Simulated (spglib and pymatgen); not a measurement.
An unreduced description of a crystal follows.

```
CELL_PARAMETERS angstrom
     -5.66574     5.66574     3.28070
     16.99722    -5.66574    -3.28070
      5.66574     5.66574    -3.28070
ATOMIC_POSITIONS crystal
  Cs 0.15567 0.48877 0.77200
  Ge 0.79417 0.90837 0.99090
  Ge 0.35637 0.26987 0.19160
  Ge 0.51717 0.06917 0.55310
  Ge 0.95497 0.70767 0.35240
  Li 0.98007 0.46667 0.12950
  Li 0.79807 0.64227 0.74990
  Li 0.00207 0.97767 0.61850
  Li 0.79367 0.41127 0.48750
  Li 0.51327 0.33527 0.79410
  Li 0.94867 0.20427 0.84950
  Li 0.36267 0.77327 0.69450
  Li 0.77607 0.13127 0.26090
  Li 0.30927 0.99987 0.92550
  Li 0.33127 0.51087 0.41450
  Li 0.53527 0.84627 0.28310
  Li 0.51767 0.56627 0.05650
  Na 0.15567 0.23877 0.52200
  Na 0.15567 0.98877 0.27200
  Na 0.15567 0.73877 0.02200
  O  0.56187 0.32727 0.33970
  O  0.71197 0.40767 0.95900
  O  0.74947 0.65027 0.20430
  O  0.59937 0.56987 0.58500
  O  0.42647 0.92107 0.61050
  O  0.32457 0.12617 0.85310
  O  0.50017 0.02027 0.13460
  O  0.73737 0.16867 0.67380
  O  0.57397 0.80887 0.87020
  O  0.81117 0.95727 0.40940
  O  0.42377 0.67577 0.30350
  O  0.88757 0.30177 0.24050
  O  0.98677 0.85137 0.69090
  O  0.88487 0.05647 0.93350
  O  0.93377 0.58697 0.45190
  O  0.37757 0.39057 0.09210
```

What is the symmetry of this crystal? Give space group, standard cell and sites.

Tetragonal, point group 4/m, Pearson symbol tI72; the primitive cell holds 36 atoms. Sites, in one of the equivalent choices of origin:

Space group I4/m (No. 87); a = b = 11.331 Å, c = 6.561 Å, α = β = γ = 90.00°

```json
[
 {"atom": "Cs", "site": "2a", "symmetry": "4/m..", "x": "0.0000", "y": "0.0000", "z": "0.0000"},
 {"atom": "Na", "site": "4d", "symmetry": "-4..", "x": "0.0000", "y": "0.5000", "z": "0.2500"},
 {"atom": "Na", "site": "2b", "symmetry": "4/m..", "x": "0.0000", "y": "0.0000", "z": "0.5000"},
 {"atom": "Li", "site": "8h", "symmetry": "m..", "x": "0.2845", "y": "0.0775", "z": "0.0000"},
 {"atom": "Li", "site": "16i", "symmetry": "1", "x": "0.1020", "y": "0.2334", "z": "0.2555"},
 {"atom": "Ge", "site": "8h", "symmetry": "m..", "x": "0.2189", "y": "0.4196", "z": "0.0000"},
 {"atom": "O", "site": "8h", "symmetry": "m..", "x": "0.4323", "y": "0.1615", "z": "0.0000"},
 {"atom": "O", "site": "8h", "symmetry": "m..", "x": "0.0982", "y": "0.3201", "z": "0.0000"},
 {"atom": "O", "site": "16i", "symmetry": "1", "x": "0.1937", "y": "0.0878", "z": "0.2748"}
]
```

Coordinates from mp-17125 of the Materials Project (computed, not measured). Worked out with spglib and pymatgen to 0.01 Å.
